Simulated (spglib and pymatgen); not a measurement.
```cif
data_Fe12Ga12Tb2
_chemical_formula_sum 'Tb2 Ga12 Fe12'
_space_group_name_H-M_alt 'Immm'
_space_group_IT_number 71
_space_group_name_Hall '-I 2 2'
_cell_length_a 5.00748
_cell_length_b 8.55042
_cell_length_c 8.61383
_cell_angle_alpha 90.000
_cell_angle_beta 90.000
_cell_angle_gamma 90.000
loop_
_atom_site_label
_atom_site_type_symbol
_atom_site_symmetry_multiplicity
_atom_site_Wyckoff_symbol
_atom_site_fract_x
_atom_site_fract_y
_atom_site_fract_z
_atom_site_occupancy
Tb1 Tb 2 a 0.00000 0.00000 0.00000 1
Ga1 Ga 4 j 0.50000 0.00000 0.18705 1
Ga2 Ga 4 i 0.00000 0.00000 0.34576 1
Ga3 Ga 4 g 0.00000 0.33443 0.00000 1
Fe1 Fe 4 h 0.50000 0.24311 0.00000 1
Fe2 Fe 8 k 0.25000 0.25000 0.25000 1
```

### Question
What layers does a cut along (110) meet, and what is the surface unit cell?

### Answer
Surface mesh 6.565 Å × 6.565 Å, angle 98.0°, area 42.68 Å². The stacking repeats (up to a lateral shift) every 4.321 Å. Layers (atoms within 0.1 Å grouped), per mesh:

| layer | height (Å) | atoms | gap to next (Å) |
|---|---|---|---|
| 1 | 0.00 | Fe | 0.34 |
| 2 | 0.34 | Ga | 0.72 |
| 3 | 1.05 | Fe2 Ga2 | 0.72 |
| 4 | 1.77 | Ga | 0.34 |
| 5 | 2.10 | Fe | 1.11 |
| 6 | 3.21 | Fe2 Ga2 Tb | 1.11 |

The structure is the DFT-relaxed one (GGA, GGA+U or r2SCAN) of Materials Project entry mp-645166. (spglib and pymatgen; tolerance 0.01 Å.)
